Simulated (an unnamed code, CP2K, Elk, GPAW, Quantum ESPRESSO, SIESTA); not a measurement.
Code comparison for Ti₃Sn (P1, 4 atoms in the cell)

Self-consistent single point, at a second geometry (lattice scaled by 0.98). First geometry:

```
Ti3Sn
1.0
    4.15693     0.00000     0.00000
    0.00000     4.15693     0.00000
    0.00000     0.00000     4.15693
Ti Sn
3 1
Cartesian
  2.05112   2.05381   0.01104
  0.00734   2.07166   2.02576
  2.13698   0.06047   2.12378
 -0.03851  -0.02901  -0.00365
```

Shared settings, as the unnamed code writes them: kpoints.mp_grid.grid = 5 5 5; scf.occupations.method = fermi_dirac; scf.occupations.width = 0.01 Ry. Potentials and cutoffs stand in the table.

```json
[
 {"code": "Elk", "model": "PBEsol, all-electron FP-LAPW, Elk's shipped species files, APW+lo basis with extra local orbitals", "ΔF from the first geometry (meV/atom)": "7.1", "pressure (GPa)": "–", "largest force (eV/Å)": "–", "cutoff": "rgkmax 7.5"},
 {"code": "SIESTA", "model": "GGA PBEsol, numerical atomic orbitals DZP, PseudoDojo PBEsol standard norm-conserving potentials (rewritten from UPF to PSML)", "ΔF from the first geometry (meV/atom)": "-0.9", "pressure (GPa)": "3.91", "largest force (eV/Å)": "1.071", "cutoff": "grid 300 Ry"},
 {"code": "GPAW", "model": "PBEsol, GPAW PAW datasets PBEsol (made by gpaw-setup)", "ΔF from the first geometry (meV/atom)": "6.0", "pressure (GPa)": "4.66", "largest force (eV/Å)": "1.017", "cutoff": "850 eV"},
 {"code": "CP2K", "model": "PBEsol, GPW, DZVP-MOLOPT-SR-GTH basis, GTH-PBE potentials (GTH_POTENTIALS)", "ΔF from the first geometry (meV/atom)": "26.7", "pressure (GPa)": "8.23", "largest force (eV/Å)": "1.017", "cutoff": "grid 600 Ry"},
 {"code": "unnamed code", "model": "PBEsol, PAW files made with PBE", "ΔF from the first geometry (meV/atom)": "3.8", "pressure (GPa)": "4.46", "largest force (eV/Å)": "1.010", "cutoff": "30.9 Ry"},
 {"code": "Quantum ESPRESSO", "model": "PBEsol, GBRV 1.5 ultrasoft (PBESOL) pseudopotentials", "ΔF from the first geometry (meV/atom)": "4.1", "pressure (GPa)": "3.60", "largest force (eV/Å)": "1.011", "cutoff": "50 Ry"}
]
```

For Quantum ESPRESSO (by 0.9 GPa) the energy change implies a higher mean pressure, against the two pressures, than for the other programs: a sign of finite-basis (Pulay) stress.

Size of the force on each atom (eV/Å): Sizes of forces hide their directions.

```json
[
 {"code": "SIESTA", "Ti1": "0.321", "Ti2": "0.622", "Ti3": "1.071", "Sn4": "0.622"},
 {"code": "GPAW", "Ti1": "0.306", "Ti2": "0.590", "Ti3": "1.017", "Sn4": "0.595"},
 {"code": "CP2K", "Ti1": "0.294", "Ti2": "0.594", "Ti3": "1.017", "Sn4": "0.591"},
 {"code": "unnamed code", "Ti1": "0.302", "Ti2": "0.587", "Ti3": "1.010", "Sn4": "0.593"},
 {"code": "Quantum ESPRESSO", "Ti1": "0.302", "Ti2": "0.587", "Ti3": "1.011", "Sn4": "0.593"}
]
```

A dash marks a value that a program does not give, or that is left out as unsure.

On the unnamed code's run: spin polarisation is off.

The spread over the programs that give each value: ΔF from the first geometry within 27.6 meV/atom; pressure within 4.63 GPa; largest force within 0.061 eV/Å.

SIESTA and CP2K use small atom-centred bases, whose incompleteness enters pressures, forces and empty levels differently from a plane-wave cutoff. Elk treats all electrons, but the usual bases taken here (sphere radii, linearisation, local orbitals, empty states) were not tested for convergence, so the values are no reference for the others. The unnamed code's pressure is given at a fixed set of plane waves, as the other plane-wave codes print theirs. In the pressure, CP2K (by 3.77) lies more than 1 GPa from the median of the plane-wave programs.

The starting cell comes from a database of computed structures (which also holds hypothetical and non-ambient phases and stackings), without a prior relaxation at this level. Its atoms were displaced at random from the sites of space group no. 221. For this run, on top of that: lattice scaled by 0.98.

Keys are those of the unnamed code.
